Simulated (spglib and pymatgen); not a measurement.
Space group P6₃/mcm (No. 193); a = b = 5.1598 Å, c = 14.2846 Å, α = β = 90.00°, γ = 120.00°

```csv
atom,site,symmetry,x,y,z
Li,2b,-3.m,0.0000,0.0000,0.0000
Al,4d,3.2,0.3333,0.6667,0.0000
H,12k,..m,0.3113,0.3113,0.1333
Cl,2a,-62m,0.0000,0.0000,0.2500
O,12k,..m,0.3679,0.3679,0.0678
```

The cell is strained by +2 % along [100]; perpendicular directions and fractional coordinates are kept.

### Question
Give the symmetry of the changed crystal and its independent sites.

### Answer
Orthorhombic, point group mmm (order 8, from 24), Pearson symbol oS64. (No energy is implied.) Sites in one of the equivalent settings:

Space group Cmcm (No. 63); a = 8.9371 Å, b = 5.2630 Å, c = 14.2846 Å, α = β = γ = 90.00°

```json
[
 {"atom": "Li", "site": "4a", "symmetry": "2/m..", "x": "0.0000", "y": "0.0000", "z": "0.0000"},
 {"atom": "Al", "site": "8e", "symmetry": "2..", "x": "0.3333", "y": "0.0000", "z": "0.0000"},
 {"atom": "H", "site": "16h", "symmetry": "1", "x": "0.1557", "y": "0.1557", "z": "0.1333"},
 {"atom": "H", "site": "8f", "symmetry": "m..", "x": "0.0000", "y": "0.6887", "z": "0.1333"},
 {"atom": "Cl", "site": "4c", "symmetry": "m2m", "x": "0.0000", "y": "0.0000", "z": "0.2500"},
 {"atom": "O", "site": "16h", "symmetry": "1", "x": "0.1840", "y": "0.1840", "z": "0.0678"},
 {"atom": "O", "site": "8f", "symmetry": "m..", "x": "0.0000", "y": "0.6321", "z": "0.0678"}
]
```

Coordinates from mp-643655 of the Materials Project (computed, not measured). (spglib and pymatgen; tolerance 0.01 Å.)
